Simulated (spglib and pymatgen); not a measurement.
Space group P2₁/c (No. 14); a = 5.5456 Å, b = 8.7958 Å, c = 10.9668 Å, α = 90.00°, β = 111.50°, γ = 90.00°

| atom | site | symmetry | x | y | z |
|---|---|---|---|---|---|
| K | 4e | 1 | 0.7198 | 0.2279 | 0.1084 |
| K | 4e | 1 | 0.2916 | 0.9922 | 0.1380 |
| Li | 4e | 1 | 0.0925 | 0.4697 | 0.2006 |
| Li | 4e | 1 | 0.3757 | 0.2365 | 0.3016 |
| Li | 4e | 1 | 0.3661 | 0.5059 | 0.0670 |
| Ni | 4e | 1 | 0.0998 | 0.2142 | 0.4378 |
| O | 4e | 1 | 0.2191 | 0.3924 | 0.3854 |
| O | 4e | 1 | 0.2588 | 0.0516 | 0.3765 |
| O | 4e | 1 | 0.2343 | 0.3107 | 0.1198 |
| O | 4e | 1 | 0.2535 | 0.6756 | 0.1446 |

Question: Expand the sites to the full conventional cell.

Answer: 40 atoms, in fractional coordinates:

```
atom       x       y       z
----  ------  ------  ------
K     0.2802  0.7279  0.3916
K     0.2802  0.7721  0.8916
K     0.7198  0.2279  0.1084
K     0.7198  0.2721  0.6084
K     0.2917  0.5078  0.6380
K     0.2917  0.9922  0.1380
K     0.7083  0.0078  0.8620
K     0.7083  0.4922  0.3620
Li    0.0925  0.0303  0.7006
Li    0.0925  0.4697  0.2006
Li    0.9075  0.5303  0.7994
Li    0.9075  0.9697  0.2994
Li    0.3757  0.2365  0.3016
Li    0.3757  0.2635  0.8016
Li    0.6243  0.7365  0.1984
Li    0.6243  0.7635  0.6984
Li    0.3661  0.5059  0.0670
Li    0.3661  0.9941  0.5670
Li    0.6339  0.0059  0.4330
Li    0.6339  0.4941  0.9330
Ni    0.0998  0.2142  0.4378
Ni    0.0998  0.2858  0.9378
Ni    0.9002  0.7142  0.0622
Ni    0.9002  0.7858  0.5622
O     0.2191  0.1076  0.8854
O     0.2191  0.3924  0.3854
O     0.7809  0.6076  0.6146
O     0.7809  0.8924  0.1146
O     0.2588  0.0516  0.3765
O     0.2588  0.4484  0.8765
O     0.7412  0.5516  0.1235
O     0.7412  0.9484  0.6235
O     0.2343  0.1893  0.6198
O     0.2343  0.3107  0.1198
O     0.7657  0.6893  0.8802
O     0.7657  0.8107  0.3802
O     0.2535  0.6756  0.1446
O     0.2535  0.8244  0.6446
O     0.7465  0.1756  0.3554
O     0.7465  0.3244  0.8554
```

The structure is the DFT-relaxed one (GGA, GGA+U or r2SCAN) of Materials Project entry mp-774432. By spglib and pymatgen, symprec 0.01 Å.
